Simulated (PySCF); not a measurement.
Gas-phase reaction: 2 GaCl3 + GaH3 = 3 GaCl + 3 HCl

Method: PySCF energies plus ideal-gas RRHO corrections (1 bar). † marks an energy on the PBE0/def2-TZVP geometry and frequencies; other levels use their own. CCSD(T) freezes the core. 6-31G* has spherical d functions here. All species are closed-shell singlets. Ga: all electrons, no relativistic terms. GaH3: computed as isolated molecules; such fragments, hydroxides, amides, oligomers or adducts are transient or little studied in the gas. CCSD(T) isn't extrapolated to the basis-set limit; its ΔH°(298 K) is 318.8 kJ in def2-SVP and 302.2 kJ in def2-TZVPP. The harmonic model lacks anharmonicity and excited electronic states, which grow with temperature; levels with a mode under 35 cm⁻¹ are left out.

```tsv
level	ΔE electronic, kJ	ΔH°(298 K), kJ	ΔS°(298 K), J/K	ΔG°(800 K), kJ
CCSD(T)/def2-SVP†	319	319	411	-7
HF/6-31G*	294	296	416	-35
PBE/def2-SVP	263	264	407	-59
PBE0/def2-QZVP†	267	267	411	-59
PBE0/def2-SVP†	305	306	411	-21
LDA/def2-TZVP†	321	322	411	-4
```
ΔH° is lowest at PBE/def2-SVP and highest at LDA/def2-TZVP†. No reference value is set beside these.
